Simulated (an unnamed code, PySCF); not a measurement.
Gas-phase reaction (SMILES): COB(F)F [difluoro(methoxy)borane] + Cl (HCl) -> FB(F)Cl + CO (CH4O) [methanol]; hydrogen chloride cleaves one B-O bond, a model of a ligand-exchange step.

Structures are relaxed separately at B3LYP-D3(BJ)/def2-TZVP in the unnamed code, one conformer each, not searched for the lowest. Cores are frozen in the correlated levels unless marked. Spin-orbit coupling is left out. Non-relativistic. CBS(X,Y): correlation extrapolated as X^-3; Hartree-Fock from the larger set. Thermal terms are rigid-rotor harmonic-oscillator values from B3LYP-D3(BJ) frequencies (unnamed code or PySCF) at 298.15 K and 1 atm. 1 Eh = 627.5095 kcal/mol.

```tsv
species	E, CCSD(T)/CBS(cc-pV(T+d)Z,cc-pV(Q+d)Z) (unnamed code) (Eh)	E, PBE/def2-TZVPD (unnamed code) (Eh)	H - E (Eh)	G - E (Eh)
COB(F)F	-339.56532	-339.62101	0.05906	0.02296
Cl (HCl)	-460.37849	-460.62833	0.01000	-0.01120
FB(F)Cl	-684.31087	-684.59852	0.01548	-0.01583
CO (CH4O)	-115.60979	-115.63215	0.05533	0.02827
```

Problem. Work out ΔE and ΔH, ΔG, ΔS and the equilibrium constant at 298.15 K at the first level, then ΔH at the second.

Solution. 
1. ΔE = [(-684.31087) + (-115.60979)] - [(-339.56532) + (-460.37849)] = 0.02315 Eh = 14.5 kcal/mol at CCSD(T)/CBS(cc-pV(T+d)Z,cc-pV(Q+d)Z).
2. The terms H - E add up to 0.00175 Eh, so ΔH = (0.02315 + (0.00175))×627.5095 = 15.6 kcal/mol.
3. The terms G - E add up to 0.00068 Eh, so ΔG = 15.0 kcal/mol, and ΔS = (0.00175 - (0.00068))×627509.5/298.15 = 2.3 cal/(mol K).
4. log10 K = -ΔG/(RT ln 10) = -11.0, with RT ln 10 = 1.3642 kcal/mol.
5. At PBE/def2-TZVPD the same steps give ΔE = 11.7 and ΔH = 12.8 kcal/mol, a shift of -2.8 from the first level.
6. These values are not checked against measurement here, since the tables used lack a sound gas-phase enthalpy of formation for at least one species.
